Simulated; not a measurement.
Space group Fm-3m (No. 225); a = 4.823 Å, b = 4.823 Å, c = 4.823 Å, α = 90.00°, β = 90.00°, γ = 90.00°

| atom | site | symmetry | x | y | z |
|---|---|---|---|---|---|
| Si | 4a | m-3m | 0.0000 | 0.0000 | 0.0000 |
| Ru | 4b | m-3m | 0.5000 | 0.5000 | 0.5000 |

All Si atoms are moved by 0.15 Å along [110], the rest is kept.

Question: Give the symmetry of the changed crystal and its independent sites.

Answer: Orthorhombic, point group mm2 (order 4, from 48), Pearson symbol oI4. Sites in one of the equivalent settings:

Space group Imm2 (No. 44); a = 3.4102 Å, b = 4.8228 Å, c = 3.4102 Å, α = 90.00°, β = 90.00°, γ = 90.00°

```json
[
 {"atom": "Si", "site": "2a", "symmetry": "mm2", "x": "0.0000", "y": "0.0000", "z": "0.0440"},
 {"atom": "Ru", "site": "2b", "symmetry": "mm2", "x": "0.0000", "y": "0.5000", "z": "0.0000"}
]
```

Relaxed structure: HSE06, not spin-polarised, no dispersion term. This is a model phase: the elements were set into a structure type, and it need not exist. By spglib and pymatgen, symprec 0.01 Å.
